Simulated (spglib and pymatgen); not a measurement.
Space group C2/m (No. 12); a = 13.400 Å, b = 3.436 Å, c = 19.374 Å, α = 90.00°, β = 108.16°, γ = 90.00°

```json
[
 {"atom": "Nb", "site": "4i", "symmetry": "m", "x": "0.2566", "y": "0.0000", "z": "0.5953"},
 {"atom": "Nb", "site": "4i", "symmetry": "m", "x": "0.1204", "y": "0.5000", "z": "0.1489"},
 {"atom": "Co", "site": "4i", "symmetry": "m", "x": "0.2276", "y": "0.0000", "z": "0.2831"},
 {"atom": "Pd", "site": "2a", "symmetry": "2/m", "x": "0.0000", "y": "0.0000", "z": "0.0000"},
 {"atom": "Se", "site": "4i", "symmetry": "m", "x": "0.1303", "y": "0.0000", "z": "0.4542"},
 {"atom": "Se", "site": "4i", "symmetry": "m", "x": "0.0348", "y": "0.0000", "z": "0.8816"},
 {"atom": "Se", "site": "4i", "symmetry": "m", "x": "0.1905", "y": "0.0000", "z": "0.7668"},
 {"atom": "Se", "site": "4i", "symmetry": "m", "x": "0.0998", "y": "0.5000", "z": "0.2811"},
 {"atom": "Se", "site": "4i", "symmetry": "m", "x": "0.1902", "y": "0.0000", "z": "0.0725"},
 {"atom": "Se", "site": "4i", "symmetry": "m", "x": "0.3768", "y": "0.0000", "z": "0.3874"}
]
```

Task: Generate every atomic position in the conventional cell.

Result: 38 atoms, in fractional coordinates:

```csv
atom,x,y,z
Nb,0.2434,0.5000,0.4047
Nb,0.2566,0.0000,0.5953
Nb,0.7434,0.0000,0.4047
Nb,0.7566,0.5000,0.5953
Nb,0.1204,0.5000,0.1489
Nb,0.3796,0.0000,0.8511
Nb,0.6204,0.0000,0.1489
Nb,0.8796,0.5000,0.8511
Co,0.2276,0.0000,0.2831
Co,0.2724,0.5000,0.7169
Co,0.7276,0.5000,0.2831
Co,0.7724,0.0000,0.7169
Pd,0.0000,0.0000,0.0000
Pd,0.5000,0.5000,0.0000
Se,0.1303,0.0000,0.4542
Se,0.3697,0.5000,0.5458
Se,0.6303,0.5000,0.4542
Se,0.8697,0.0000,0.5458
Se,0.0348,0.0000,0.8816
Se,0.4652,0.5000,0.1184
Se,0.5348,0.5000,0.8816
Se,0.9652,0.0000,0.1184
Se,0.1905,0.0000,0.7668
Se,0.3095,0.5000,0.2332
Se,0.6905,0.5000,0.7668
Se,0.8095,0.0000,0.2332
Se,0.0998,0.5000,0.2811
Se,0.4002,0.0000,0.7189
Se,0.5998,0.0000,0.2811
Se,0.9002,0.5000,0.7189
Se,0.1902,0.0000,0.0725
Se,0.3098,0.5000,0.9275
Se,0.6902,0.5000,0.0725
Se,0.8098,0.0000,0.9275
Se,0.1232,0.5000,0.6126
Se,0.3768,0.0000,0.3874
Se,0.6232,0.0000,0.6126
Se,0.8768,0.5000,0.3874
```

Structure: Materials Project mp-624253, relaxed with DFT. By spglib and pymatgen, symprec 0.01 Å.
